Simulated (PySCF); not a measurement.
Gas-phase reaction: SiCl4 + 2 O ⇌ SiO2 + 4 Cl

Energies from PySCF, thermal terms from the rigid-rotor harmonic-oscillator model, ideal gas at 1 bar. Table values come from the NASA 1993 polynomials. After a fit of one offset per element over all species, the range-separated, M06-2X, PBE0/def2-QZVP and CCSD(T)/def2-TZVPP enthalpies, where run, lie to one side of the table for SiO2 (+35 kJ/mol): a fault of the table's entry, another state or a shared error of the levels is possible; this was not checked at source. † marks an energy on the PBE0/def2-TZVP geometry and frequencies. Open shells (unrestricted): O (multiplicity 3), Cl (multiplicity 2); the rest are closed-shell singlets. Spin-orbit splitting is ignored; it lowers the true energy and changes the entropy of O, Cl. B3LYP is the form with VWN-RPA correlation. The table's entry may be an old estimate for SiCl4, SiO2 (not checked at source).

| level | ΔH°(298 K), kJ |
|---|---|
| table | 344.2 |
| B3LYP/def2-TZVP† | 320.7 |
| PBE0/def2-QZVP† | [?] |
| PBE0/def2-SVP† | [?] |
| ωB97M-V/def2-TZVP† | 411.2 |
| ωB97X-V/def2-TZVP† | [?] |

**Question.** Fill in the missing entries.

**Answer.** 
- PBE0/def2-QZVP†, ΔH°(298 K), kJ: 410.4
- PBE0/def2-SVP†, ΔH°(298 K), kJ: 439.1
- ωB97X-V/def2-TZVP†, ΔH°(298 K), kJ: 410.2
